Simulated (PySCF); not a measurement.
Gas-phase reaction: CH₂NH + CH₃CN + 3 CH₄ = 2 (CH₃)₃N

Method: PySCF energies plus ideal-gas RRHO corrections (1 bar). † marks an energy on the PBE0/def2-TZVP geometry and frequencies; other levels use their own. 6-31G* has spherical d functions here. All species are closed-shell singlets. B3LYP is the form with VWN-RPA correlation. CH₂NH: computed as isolated molecules; such fragments, hydroxides, amides, oligomers or adducts are transient or little studied in the gas. The harmonic model lacks anharmonicity and excited electronic states, which grow with temperature; levels with a mode under 35 cm⁻¹ are left out. Internal rotation in (CH₃)₃N is treated as a harmonic vibration of one conformer, which makes the entropy rough.

ΔH° and ΔS° at 298 K: B3LYP/6-31G* 1 kJ, -454 J/K; B3LYP/def2-TZVP† 54 kJ, -452 J/K; BLYP/def2-TZVP† 99 kJ, -452 J/K.

**Question.** With the heat capacities included, give log10 K (1 bar) at 800, 1000, 1600, 1800, 2000 K from B3LYP/6-31G*, B3LYP/def2-TZVP†, BLYP/def2-TZVP†.

**Answer.** 
```tsv
T (K)	B3LYP/6-31G*	B3LYP/def2-TZVP†	BLYP/def2-TZVP†
800	-23.8	-27.1	-30.1
1000	-23.6	-26.3	-28.7
1600	-23.1	-24.7	-26.2
1800	-22.9	-24.4	-25.7
2000	-22.8	-24.1	-25.2
```
